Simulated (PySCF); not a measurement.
Gas-phase reaction: 2 GaF3 + O ⇌ Ga2O + 3 F2

Method: PySCF energies (xtb for GFN2) plus ideal-gas RRHO corrections (1 bar). † marks an energy on the PBE0/def2-TZVP geometry and frequencies; other levels use their own. MP2 freezes the core. Open shells (unrestricted): O (multiplicity 3, electronic degeneracy 9); the rest are closed-shell singlets. GFN2 has no spin-polarisation term. Spin-orbit splitting is ignored; it lowers the true energy and changes the entropy of O. B3LYP is the form with VWN-RPA correlation. Ga: all electrons, no relativistic terms. MP2 isn't extrapolated to the basis-set limit; its ΔH°(298 K) is 1568.5 kJ in def2-SVP and 1551.5 kJ in def2-TZVPP. The harmonic model lacks anharmonicity and excited electronic states, which grow with temperature; levels with a mode under 35 cm⁻¹ are left out. Soft modes under 120 cm⁻¹ make the harmonic entropy rough for Ga2O.

```
level               ΔE electronic, kJ  ΔH°(298 K), kJ  ΔS°(298 K), J/K  ΔG°(1000 K), kJ
------------------  -----------------  --------------  ---------------  ---------------
B3LYP/def2-TZVP†                 1373            1371              146             1231
BLYP/def2-TZVP†                  1262            1260              146             1121
GFN2-xTB                          779             777              108              676
HF/def2-TZVP†                    1815            1814              146             1674
MP2/def2-SVP†                    1570            1568              146             1429
PBE/def2-TZVP†                   1282            1280              146             1140
PBE0/def2-TZVP                   1417            1415              146             1275
LDA/def2-TZVP†                   1284            1282              146             1142
ωB97M-V/def2-TZVP†               1410            1408              146             1268
ωB97X-V/def2-TZVP†               1442            1441              146             1301
```
ΔH° is lowest at GFN2-xTB and highest at HF/def2-TZVP†. No reference value is set beside these.
